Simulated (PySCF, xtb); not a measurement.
Al2(mu-NH2)2(OH)4 (Al2H8N2O4), SMILES [NH2][Al]([OH])[OH].[NH2][Al]([OH])[OH] (of the two monomers; the molecule is their bridged dimer), neutral, multiplicity 1.

GFN2-xTB (xtb 6.7.1) at its own geometry gives an orbital gap of 6.87 eV and a dipole moment of 0.04 D.

Geometry: PBE0-D3(BJ)/def2-SVP. The isomer is the one that the SMILES or the coordinates give; other isomers of the formula were not compared. The values are those of a single conformer.

Question: What does r2SCAN/def2-SVP run with PySCF give? (The exact figures need the calculation; the answer reports its results.)

Answer: gap 6.77 eV (levels -6.52 and 0.26 eV), dipole 0.00 D.
